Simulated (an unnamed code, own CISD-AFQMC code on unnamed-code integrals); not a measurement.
CH2N2Si, SMILES `N#C[Si]N` (excited triplet) (charge 0, multiplicity 3). This triplet is an excited state, 2.00 eV above the relaxed singlet at the level B3LYP/cc-pVTZ // PBE0-D3(BJ)/def2-TZVP (unnamed code).

Cartesian coordinates (Å):
```xyz
6

N      2.8259    -0.4405     0.2102
C      1.7725     0.0308     0.1038
Si     0.1813     0.8848    -0.0700
N     -1.2264    -0.0798    -0.0664
H     -1.7265    -0.2739    -0.9202
H     -1.8268    -0.1214     0.7426
```
Charge 0, spin multiplicity 3.

Frozen-core correlation energies in cc-pVDZ at a geometry from PBE0-D3(BJ)/def2-TZVP, on an HF energy of -436.82132 Ha (<S^2> = 2.11). Wave-function levels are from the unnamed code, the walk from an own CISD-AFQMC code on the unnamed code integrals (time step 0.005/Ha, trial state from CCSD amplitudes, largest double 0.08).

```
level    correlation energy (mHa)
-------  ------------------------
MP2                        -494.3
CCSD                       -526.7
CCSD(T)                    -546.6
```

Problem. What correlation energy does phaseless AFQMC give, and where does it lie among these levels?

Solution. -549.5 ± 0.4 mHa (one standard error). AFQMC minus each level: MP2 -55.1 mHa, CCSD -22.8 mHa, CCSD(T) -2.8 mHa. The trial state is poor here (a large double or spin contamination), so the constraint can bias the walk beyond its error bar.
